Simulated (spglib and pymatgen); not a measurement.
The cell below is in an arbitrary setting: basis, origin, orientation and order of atoms are not standard.

```
CELL_PARAMETERS angstrom
     -2.99188    -8.89257   -12.38361
      3.75799    -1.71143     7.33345
     -1.75266   -12.14007     7.99101
ATOMIC_POSITIONS crystal
  Eu 0.11148 0.28741 0.97165
  Eu 0.11258 0.64891 0.28605
  Eu 0.59038 0.37951 0.17745
  Eu 0.47518 0.00641 0.97205
  Eu 0.59148 0.74101 0.49185
  Eu 0.22778 0.02201 0.49145
  Ge 0.99578 0.90661 0.39055
  Ge 0.64648 0.84621 0.74955
  Ge 0.60408 0.26031 0.50815
  Ge 0.05648 0.18221 0.71395
  Ge 0.09888 0.76811 0.95535
  Ge 0.70718 0.12181 0.07295
  S  0.85368 0.65421 0.81035
  S  0.74048 0.87861 0.61015
  S  0.71628 0.39501 0.32475
  S  0.98668 0.63341 0.13875
  S  0.16888 0.33991 0.34335
  S  0.89238 0.24111 0.05115
  S  0.49058 0.32531 0.01515
  S  0.53838 0.87801 0.28035
  S  0.84928 0.37421 0.65315
  S  0.45948 0.72451 0.76965
  S  0.96248 0.14981 0.85335
  S  0.40988 0.11001 0.57635
  S  0.53408 0.68851 0.12015
  S  0.81058 0.78731 0.41235
  S  0.24348 0.30391 0.69385
  S  0.16458 0.15041 0.18315
  S  0.21238 0.70311 0.44835
  S  0.29308 0.91841 0.88715
```

**Question.** Determine the space group and list the independent atoms.

**Answer.** Triclinic, point group -1, Pearson symbol aP30; the primitive cell holds 30 atoms. Sites, in one of the equivalent choices of origin:

Space group P-1 (No. 2); a = 8.4161 Å, b = 8.4857 Å, c = 11.7701 Å, α = 69.18°, β = 80.70°, γ = 75.43°

```
atom  site  symmetry       x       y       z
----  ----  --------  ------  ------  ------
Eu      2i         1  0.2469  0.2601  0.4999
Eu      2i         1  0.4279  0.0543  0.1846
Eu      2i         1  0.1088  0.7403  0.1360
Ge      2i         1  0.9069  0.1588  0.1969
Ge      2i         1  0.2301  0.7236  0.5290
Ge      2i         1  0.5548  0.5178  0.1872
S       2i         1  0.6090  0.0930  0.5422
S       2i         1  0.7836  0.4214  0.0808
S       2i         1  0.0054  0.8194  0.6397
S       2i         1  0.3538  0.3784  0.2326
S       2i         1  0.1180  0.6554  0.4030
S       2i         1  0.1199  0.1116  0.0710
S       2i         1  0.3598  0.4621  0.6459
S       2i         1  0.2255  0.0486  0.7645
S       2i         1  0.4554  0.7834  0.0775
```

The structure is the DFT-relaxed one (GGA, GGA+U or r2SCAN) of Materials Project entry mp-581575. Worked out with spglib and pymatgen to 0.01 Å.
